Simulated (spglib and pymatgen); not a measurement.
KNa4Cl5 in I4/mmm

Space group I4/mmm (No. 139); a = 4.1669 Å, b = 4.1669 Å, c = 29.0264 Å, α = 90.00°, β = 90.00°, γ = 90.00°

```csv
atom,site,symmetry,x,y,z
K,2a,4/mmm,0.0000,0.0000,0.0000
Na,4e,4mm,0.0000,0.0000,0.3969
Na,4e,4mm,0.0000,0.0000,0.2017
Cl,4e,4mm,0.0000,0.0000,0.1054
Cl,2b,4/mmm,0.0000,0.0000,0.5000
Cl,4e,4mm,0.0000,0.0000,0.2993
```

Q: List all atoms of the conventional cell.

A: 20 atoms, in fractional coordinates:

```tsv
atom	x	y	z
K	0.0000	0.0000	0.0000
K	0.5000	0.5000	0.5000
Na	0.0000	0.0000	0.3969
Na	0.0000	0.0000	0.6031
Na	0.5000	0.5000	0.1031
Na	0.5000	0.5000	0.8969
Na	0.0000	0.0000	0.2017
Na	0.0000	0.0000	0.7983
Na	0.5000	0.5000	0.2983
Na	0.5000	0.5000	0.7017
Cl	0.0000	0.0000	0.1054
Cl	0.0000	0.0000	0.8946
Cl	0.5000	0.5000	0.3946
Cl	0.5000	0.5000	0.6054
Cl	0.0000	0.0000	0.5000
Cl	0.5000	0.5000	0.0000
Cl	0.0000	0.0000	0.2993
Cl	0.0000	0.0000	0.7007
Cl	0.5000	0.5000	0.2007
Cl	0.5000	0.5000	0.7993
```

Structure: Materials Project mp-1223376, relaxed with DFT. Worked out with spglib and pymatgen to 0.01 Å.
